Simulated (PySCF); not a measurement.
Gas-phase reaction: 4 Si2H5 + 4 O2 ⇌ 5 H3SiOH + Si3O3

Computed with PySCF (xtb for GFN2) and rigid-rotor harmonic-oscillator thermochemistry at 1 bar. † marks an energy on the PBE0/def2-TZVP geometry and frequencies; other levels use their own. Open shells (unrestricted): Si2H5 (multiplicity 2), O2 (multiplicity 3); the rest are closed-shell singlets. GFN2 has no spin-polarisation term. B3LYP is the form with VWN-RPA correlation. Si2H5, H3SiOH, Si3O3: computed as isolated molecules; such fragments, hydroxides, amides, oligomers or adducts are transient or little studied in the gas.

r2SCAN/def2-TZVP† gives ΔH°(298 K) = -2751 kJ.

Q: What do B3LYP/def2-TZVP†, HF/def2-TZVP†, GFN2-xTB give?

A: B3LYP/def2-TZVP†: -2871 kJ; HF/def2-TZVP†: -2660 kJ; GFN2-xTB: -4190 kJ. For scale, ΔH°(298 K) is -2751 kJ at this level, -3046 kJ at ωB97M-V/def2-TZVP†, and runs from -4190 to -2439 kJ over the 20 levels computed.
